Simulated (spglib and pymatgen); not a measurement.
```cif
data_Al45Tb12Zr3
_chemical_formula_sum 'Tb12 Zr3 Al45'
_space_group_name_H-M_alt 'R-3m :H'
_space_group_IT_number 166
_space_group_name_Hall '-R 3 2"'
_cell_length_a 6.06908
_cell_length_b 6.06908
_cell_length_c 36.04161
_cell_angle_alpha 90.000
_cell_angle_beta 90.000
_cell_angle_gamma 120.000
loop_
_atom_site_label
_atom_site_type_symbol
_atom_site_symmetry_multiplicity
_atom_site_Wyckoff_symbol
_atom_site_fract_x
_atom_site_fract_y
_atom_site_fract_z
_atom_site_occupancy
Tb1 Tb 6 c 0.00000 0.00000 0.13084 1
Tb2 Tb 6 c 0.00000 0.00000 0.39984 1
Zr1 Zr 3 a 0.00000 0.00000 0.00000 1
Al1 Al 9 e 0.00000 0.50000 0.00000 1
Al2 Al 18 h 0.50270 0.00540 0.13371 1
Al3 Al 18 h 0.36326 0.18163 0.06459 1
```

### Question
Compute the powder pattern for Mo Kα radiation (λ = 0.71073 Å).

### Answer
Simulated powder pattern, Mo Kα, λ = 0.71073 Å (kinematic, ideal powder, no thermal factors, no anomalous dispersion; the 30 strongest lines at most, above 1 %, up to 2θ = 45°):

```json
[
 {"2θ (°)": "8.98", "d (Å)": "4.540", "I/Imax (%)": "100", "hkl": "(1 0 -1 4)"},
 {"2θ (°)": "9.60", "d (Å)": "4.247", "I/Imax (%)": "18", "hkl": "(0 1 -1 5)"},
 {"2θ (°)": "11.09", "d (Å)": "3.678", "I/Imax (%)": "62", "hkl": "(1 0 -1 7)"},
 {"2θ (°)": "11.93", "d (Å)": "3.421", "I/Imax (%)": "59", "hkl": "(0 1 -1 8)"},
 {"2θ (°)": "13.45", "d (Å)": "3.035", "I/Imax (%)": "91", "hkl": "(1 1 -2 0)"},
 {"2θ (°)": "13.73", "d (Å)": "2.972", "I/Imax (%)": "15", "hkl": "(1 0 -1 10)"},
 {"2θ (°)": "14.69", "d (Å)": "2.780", "I/Imax (%)": "30", "hkl": "(0 1 -1 11)"},
 {"2θ (°)": "15.71", "d (Å)": "2.600", "I/Imax (%)": "13", "hkl": "(2 0 -2 2)"},
 {"2θ (°)": "16.19", "d (Å)": "2.523", "I/Imax (%)": "77", "hkl": "(0 2 -2 4)"},
 {"2θ (°)": "16.55", "d (Å)": "2.469", "I/Imax (%)": "23", "hkl": "(2 0 -2 5)"},
 {"2θ (°)": "17.01", "d (Å)": "2.403", "I/Imax (%)": "60", "hkl": "(0 0 0 15)"},
 {"2θ (°)": "17.46", "d (Å)": "2.341", "I/Imax (%)": "70", "hkl": "(0 2 -2 7)"},
 {"2θ (°)": "18.01", "d (Å)": "2.270", "I/Imax (%)": "76", "hkl": "(2 0 -2 8)"},
 {"2θ (°)": "19.27", "d (Å)": "2.123", "I/Imax (%)": "21", "hkl": "(0 2 -2 10)"},
 {"2θ (°)": "19.96", "d (Å)": "2.050", "I/Imax (%)": "39", "hkl": "(2 0 -2 11)"},
 {"2θ (°)": "21.11", "d (Å)": "1.940", "I/Imax (%)": "30", "hkl": "(2 1 -3 4)"},
 {"2θ (°)": "21.75", "d (Å)": "1.884", "I/Imax (%)": "52", "hkl": "(1 1 -2 15)"},
 {"2θ (°)": "22.11", "d (Å)": "1.853", "I/Imax (%)": "16", "hkl": "(2 1 -3 7)"},
 {"2θ (°)": "22.55", "d (Å)": "1.818", "I/Imax (%)": "18", "hkl": "(1 2 -3 8)"},
 {"2θ (°)": "23.41", "d (Å)": "1.752", "I/Imax (%)": "21", "hkl": "(3 0 -3 0)"},
 {"2θ (°)": "24.15", "d (Å)": "1.699", "I/Imax (%)": "20", "hkl": "(1 2 -3 11)"},
 {"2θ (°)": "26.72", "d (Å)": "1.538", "I/Imax (%)": "20", "hkl": "(0 2 -2 19)"},
 {"2θ (°)": "27.09", "d (Å)": "1.517", "I/Imax (%)": "48", "hkl": "(2 2 -4 0)"},
 {"2θ (°)": "29.08", "d (Å)": "1.416", "I/Imax (%)": "21", "hkl": "(3 0 -3 15)+(0 3 -3 15)"},
 {"2θ (°)": "29.62", "d (Å)": "1.390", "I/Imax (%)": "16", "hkl": "(0 2 -2 22)+(1 0 -1 25)"},
 {"2θ (°)": "30.62", "d (Å)": "1.346", "I/Imax (%)": "18", "hkl": "(2 0 -2 23)+(1 1 -2 24)"},
 {"2θ (°)": "32.16", "d (Å)": "1.283", "I/Imax (%)": "55", "hkl": "(2 2 -4 15)"},
 {"2θ (°)": "32.73", "d (Å)": "1.261", "I/Imax (%)": "13", "hkl": "(0 4 -4 8)"},
 {"2θ (°)": "40.16", "d (Å)": "1.035", "I/Imax (%)": "16", "hkl": "(1 4 -5 15)+(4 1 -5 15)"},
 {"2θ (°)": "44.33", "d (Å)": "0.942", "I/Imax (%)": "18", "hkl": "(2 2 -4 30)+(5 0 -5 17)"}
]
```

Coordinates from mp-1106409 of the Materials Project (computed, not measured). Analysis: spglib and pymatgen, 0.01 Å.
